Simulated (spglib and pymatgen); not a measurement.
**Cs₂NaSbI₆: a form to analyse**

Cs₂NaSbI₆: cubic, a = 12.4041 Å, b = 12.4041 Å, c = 12.4041 Å, α = 90.00°, β = 90.00°, γ = 90.00°.

Give the spacings of the planes (2 -2 3) and (3 1 -1) and the angle between them.

d(2 -2 3) = 3.008 Å, d(3 1 -1) = 3.740 Å, angle between normals 85.8°; both lie in the zone [-1 11 8].

Give the spacings of the planes (230) and (100) and the angle between them.

d(230) = 3.440 Å, d(100) = 12.404 Å, angle between normals 56.3°; both lie in the zone [0 0 -1].

Give the spacings of the planes (102) and (132) and the angle between them.

d(102) = 5.547 Å, d(132) = 3.315 Å, angle between normals 53.3°; both lie in the zone [-2 0 1].

Structure: Materials Project mp-1112140, relaxed with DFT. (spglib and pymatgen; tolerance 0.01 Å.)
